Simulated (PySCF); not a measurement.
Gas-phase reaction: SbCl3 + 3 H2 ⇌ SbH3 + 3 HCl

Computed with PySCF (xtb for GFN2) and rigid-rotor harmonic-oscillator thermochemistry at 1 bar. † marks an energy on the PBE0/def2-TZVP geometry and frequencies; other levels use their own. All species are closed-shell singlets. Sb: scalar-relativistic def2 core potential, no spin-orbit coupling. The harmonic model lacks anharmonicity and excited electronic states, which grow with temperature; levels with a mode under 35 cm⁻¹ are left out. Soft modes under 120 cm⁻¹ make the harmonic entropy rough for SbCl3.

ΔH° and ΔS° at 298 K: GFN2-xTB 274 kJ, 52 J/K; M06-2X/def2-TZVP† 220 kJ, 62 J/K; PBE/def2-TZVP† 188 kJ, 62 J/K.

### Question
With the heat capacities included, give log10 K (1 bar) at 800, 1000, 1200, 1400, 1600 K from GFN2-xTB, M06-2X/def2-TZVP†, PBE/def2-TZVP†.

### Answer
```
T (K)  GFN2-xTB  M06-2X/def2-TZVP†  PBE/def2-TZVP†
-----  --------  -----------------  --------------
800       -15.7              -11.7            -9.6
1000      -12.3               -9.0            -7.3
1200      -10.0               -7.2            -5.8
1400       -8.4               -5.9            -4.8
1600       -7.2               -5.0            -4.0
```
